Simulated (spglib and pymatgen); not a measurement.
**Pr₂P₃Au structure problem**

An unreduced description of a crystal follows.

```
Pr2P3Au
1.0
    0.00000    -4.21278     0.00000
    0.00000     4.21278   -16.36986
    7.79019     4.21278    16.36986
Au P Pr
4 12 8
Direct
  0.64901   0.01753   0.36828
  0.43587   0.30439   0.86828
  0.42663   0.29977   0.36366
  0.63977   0.01291   0.86366
  0.62080   0.52754   0.83006
  0.17825   0.25295   0.66210
  0.96503   0.95150   0.25033
  0.99373   0.66069   0.56984
  0.76444   0.59936   0.40188
  0.08191   0.65661   0.16210
  0.11061   0.36580   0.48161
  0.45484   0.78976   0.90188
  0.42759   0.18278   0.98161
  0.89739   0.06435   0.06984
  0.31120   0.71794   0.33006
  0.64805   0.13452   0.75033
  0.73707   0.37256   0.60131
  0.80979   0.77277   0.77382
  0.33857   0.94474   0.13063
  0.26585   0.54453   0.95812
  0.17839   0.95707   0.45812
  0.27993   0.41542   0.10131
  0.79571   0.90188   0.63063
  0.89725   0.36023   0.27382
```

### Question
What is the symmetry of this crystal? Give space group, standard cell and sites.

### Answer
Orthorhombic, point group mmm, Pearson symbol oP24; the primitive cell holds 24 atoms. Sites, in one of the equivalent choices of origin:

Space group Pnma (No. 62); a = 7.790 Å, b = 4.213 Å, c = 16.370 Å, α = β = γ = 90.00°

```csv
atom,site,symmetry,x,y,z
Pr,4c,.m.,0.0921,0.2500,0.7937
Pr,4c,.m.,0.2353,0.2500,0.5214
P,4c,.m.,0.1156,0.7500,0.4085
P,4c,.m.,0.2039,0.2500,0.2018
P,4c,.m.,0.0359,0.2500,0.0952
Au,4c,.m.,0.4977,0.2500,0.1434
```

Coordinates from mp-579779 of the Materials Project (computed, not measured). Worked out with spglib and pymatgen to 0.01 Å.
